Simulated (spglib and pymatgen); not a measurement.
**Zr$_{6}$FeSb$_{2}$ in P-62m**

Space group P-62m (No. 189); a = b = 7.7796 Å, c = 3.6909 Å, α = β = 90.00°, γ = 120.00°

```csv
atom,site,symmetry,x,y,z
Zr,3g,m2m,0.4033,0.4033,0.5000
Zr,3f,m2m,0.0000,0.2391,0.0000
Fe,1b,-62m,0.0000,0.0000,0.5000
Sb,2c,-6..,0.3333,0.6667,0.0000
```

The cell is strained by +2 % along [100]; perpendicular directions and fractional coordinates are kept.

Question: Give the symmetry of the changed crystal and its independent sites.

Answer: Orthorhombic, point group mm2 (order 4, from 12), Pearson symbol oS18. Sites in one of the equivalent settings:

Space group Amm2 (No. 38); a = 3.691 Å, b = 13.475 Å, c = 7.935 Å, α = β = γ = 90.00°

| atom | site | symmetry | x | y | z |
|---|---|---|---|---|---|
| Zr | 2b | mm2 | 0.5000 | 0.5000 | 0.0967 |
| Zr | 4e | m.. | 0.5000 | 0.2017 | 0.2017 |
| Zr | 4d | m.. | 0.0000 | 0.3804 | 0.3804 |
| Zr | 2a | mm2 | 0.0000 | 0.0000 | 0.2391 |
| Fe | 2b | mm2 | 0.5000 | 0.5000 | 0.5000 |
| Sb | 4d | m.. | 0.0000 | 0.3333 | 0.0000 |

Coordinates from mp-12962 of the Materials Project (computed, not measured). Analysis: spglib and pymatgen, 0.01 Å.
